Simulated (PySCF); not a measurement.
Gas-phase reaction: 3 CH2FCF3 + 4 CF ⇌ 4 C2F4 + C2H6

Computed with PySCF and rigid-rotor harmonic-oscillator thermochemistry at 1 bar. † marks an energy on the PBE0/def2-TZVP geometry and frequencies; other levels use their own. MP2 and CCSD(T) freeze the core. 6-31G* has spherical d functions here. Open shells (unrestricted): CF (multiplicity 2, electronic degeneracy 4); the rest are closed-shell singlets. Spin-orbit splitting is ignored; it lowers the true energy and changes the entropy of CF. B3LYP is the form with VWN-RPA correlation. MP2 isn't extrapolated to the basis-set limit; its ΔH°(298 K) is -1059.9 kJ in def2-SVP and -1067.1 kJ in def2-TZVPP. CCSD(T) isn't extrapolated to the basis-set limit; its ΔH°(298 K) is -987.3 kJ in def2-SVP and -983.7 kJ in def2-TZVPP. The harmonic model lacks anharmonicity and excited electronic states, which grow with temperature; levels with a mode under 35 cm⁻¹ are left out. Internal rotation in CH2FCF3, C2H6 is treated as a harmonic vibration of one conformer, which makes the entropy rough.

| level | ΔE electronic, kJ | ΔH°(298 K), kJ | ΔS°(298 K), J/K | ΔG°(2500 K), kJ |
|---|---|---|---|---|
| B3LYP/6-31G* | -1085 | -1061 | -375 | -141 |
| CCSD(T)/def2-TZVPP† | -1010 | -984 | -379 | -51 |
| HF/6-31G* | -618 | -593 | -383 | 350 |
| MP2/def2-SVP† | -1086 | -1060 | -379 | -127 |
| PBE/def2-TZVP† | -1191 | -1165 | -379 | -232 |
| PBE0/def2-QZVP† | -1132 | -1106 | -379 | -173 |
| ωB97M-V/def2-TZVP† | -1059 | -1032 | -379 | -100 |
ΔH° is lowest at PBE/def2-TZVP† and highest at HF/6-31G*. No reference value is set beside these.
